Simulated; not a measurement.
Time series of an NVE run of Al (fcc), cell Al108, with the crystal as the starting point [in the run: it stayed crystalline; density 2.62 g/cm³, volume +3 % from the start crystal's]. The numbers are results of PBE (plane waves, PAW), not measurements. Free energies are counted from the first row's. On the run's last frame a denser k-mesh moved the forces by 0.037 eV/Å rms, the static pressure by 0.13 GPa and the free energy by -4 meV/atom, which is about how far such values are converged.

| t (fs) | F − F0 (eV) | E_kin (eV) | P (GPa) |
|---|---|---|---|
| 0.0 | 0.000 | 7.143 | -0.11 |
| 30.0 | 0.360 | 6.784 | -0.01 |
| 60.0 | 0.974 | 6.171 | 0.13 |
| 90.0 | 0.449 | 6.694 | 0.02 |
| 120.0 | 0.864 | 6.280 | 0.10 |
| 150.0 | -0.164 | 7.306 | -0.16 |
| 180.0 | 0.833 | 6.311 | 0.10 |
| 210.0 | 0.197 | 6.945 | -0.03 |
| 240.0 | 1.131 | 6.013 | 0.16 |
| 270.0 | 0.645 | 6.498 | 0.05 |
| 300.0 | 0.929 | 6.215 | 0.11 |
| 330.0 | -0.168 | 7.311 | -0.18 |
| 360.0 | 0.365 | 6.780 | -0.09 |
| 390.0 | 0.598 | 6.545 | -0.01 |
| 420.0 | 1.038 | 6.105 | 0.13 |
| 450.0 | 0.484 | 6.659 | -0.07 |
| 480.0 | 0.096 | 7.047 | -0.14 |
| 510.0 | 0.526 | 6.617 | 0.00 |
| 540.0 | 0.665 | 6.479 | 0.03 |
| 570.0 | 0.991 | 6.153 | 0.07 |
| 600.0 | 0.367 | 6.776 | -0.07 |
| 630.0 | 0.585 | 6.558 | -0.01 |
| 660.0 | 0.349 | 6.794 | -0.05 |
| 690.0 | 0.670 | 6.473 | 0.02 |
| 720.0 | 0.704 | 6.440 | -0.01 |
| 750.0 | 0.309 | 6.834 | -0.04 |
| 780.0 | 1.292 | 5.853 | 0.18 |
| 810.0 | 0.285 | 6.858 | -0.01 |
| 840.0 | 0.427 | 6.717 | -0.01 |
| 870.0 | 0.414 | 6.729 | -0.03 |
| 900.0 | 0.925 | 6.219 | 0.07 |
| 930.0 | -0.043 | 7.185 | -0.13 |
| 960.0 | 1.141 | 6.004 | 0.12 |
| 990.0 | 0.334 | 6.808 | -0.01 |
| 1020.0 | 0.443 | 6.701 | 0.00 |
| 1050.0 | 0.403 | 6.739 | 0.01 |
| 1080.0 | 1.357 | 5.788 | 0.19 |
| 1110.0 | -0.220 | 7.362 | -0.16 |
| 1140.0 | 0.651 | 6.493 | 0.03 |
| 1170.0 | 0.708 | 6.435 | 0.07 |
| 1200.0 | 0.959 | 6.184 | 0.12 |
| 1230.0 | 0.391 | 6.752 | -0.07 |
| 1260.0 | -0.013 | 7.156 | -0.16 |
| 1290.0 | 0.247 | 6.895 | -0.08 |
| 1320.0 | 1.092 | 6.052 | 0.18 |
| 1350.0 | 0.749 | 6.394 | 0.09 |
| 1380.0 | 0.801 | 6.342 | 0.06 |
| 1410.0 | 0.051 | 7.091 | -0.11 |
| 1440.0 | 0.234 | 6.909 | -0.08 |
| 1470.0 | 0.402 | 6.741 | -0.01 |
| 1500.0 | 1.242 | 5.902 | 0.19 |
| 1530.0 | 0.332 | 6.810 | -0.04 |
| 1560.0 | 0.747 | 6.396 | 0.07 |
| 1590.0 | 0.132 | 7.010 | -0.08 |
| 1620.0 | 0.868 | 6.276 | 0.08 |
| 1650.0 | 0.226 | 6.915 | -0.06 |
| 1680.0 | 0.634 | 6.508 | 0.03 |
| 1710.0 | 1.041 | 6.102 | 0.16 |
| 1740.0 | 0.117 | 7.026 | -0.09 |
| 1770.0 | 0.227 | 6.915 | -0.05 |
| 1800.0 | 1.128 | 6.016 | 0.15 |
| 1830.0 | 0.219 | 6.922 | -0.06 |
| 1860.0 | 0.700 | 6.443 | 0.02 |
| 1890.0 | 0.815 | 6.327 | 0.09 |
| 1920.0 | 0.366 | 6.776 | -0.02 |
| 1950.0 | 0.380 | 6.763 | -0.02 |
| 1980.0 | 0.407 | 6.735 | 0.02 |
| 2010.0 | 0.780 | 6.362 | 0.06 |
| 2040.0 | 0.645 | 6.498 | 0.05 |
| 2070.0 | 0.421 | 6.722 | 0.01 |
| 2100.0 | 0.581 | 6.561 | 0.05 |
| 2130.0 | 0.629 | 6.514 | 0.01 |
| 2160.0 | 0.758 | 6.385 | 0.07 |

**Question.** Estimate the mean temperature and pressure of the run and judge its energy conservation.

**Answer.** With 3N − 3 = 321 degrees of freedom, T = 2⟨E_kin⟩/((3N − 3)k_B) = 476 ± 1 K over all steps; mean pressure 0.01 ± 0.01 GPa; F + E_kin drifts by -0.01 meV/atom per ps, negligible against the kinetic energy of 61 meV/atom.
